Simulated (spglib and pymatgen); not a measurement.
## LaGdAl4 in F-43m

```cif
data_Al16Gd4La4
_chemical_formula_sum 'La4 Gd4 Al16'
_space_group_name_H-M_alt 'F-43m'
_space_group_IT_number 216
_space_group_name_Hall 'F -4 2 3'
_cell_length_a 8.01941
_cell_length_b 8.01941
_cell_length_c 8.01941
_cell_angle_alpha 90.000
_cell_angle_beta 90.000
_cell_angle_gamma 90.000
loop_
_atom_site_label
_atom_site_type_symbol
_atom_site_symmetry_multiplicity
_atom_site_Wyckoff_symbol
_atom_site_fract_x
_atom_site_fract_y
_atom_site_fract_z
_atom_site_occupancy
La1 La 4 a 0.00000 0.00000 0.00000 1
Gd1 Gd 4 d 0.75000 0.75000 0.75000 1
Al1 Al 16 e 0.37510 0.37510 0.37510 1
```

Decompose the zone-centre vibrations into irreducible representations and say which are IR or Raman active.

Point group -43m, 6 atoms in the primitive cell, 18 modes. Γ = A1 + E + T1 + 4T2. Acoustic: T2. IR active: 3T2. Raman active: A1 + E + 3T2. Silent: T1. (Labels as in phonopy's character tables, standard setting.)

Coordinates from mp-1223045 of the Materials Project (computed, not measured). Worked out with spglib and pymatgen to 0.01 Å.
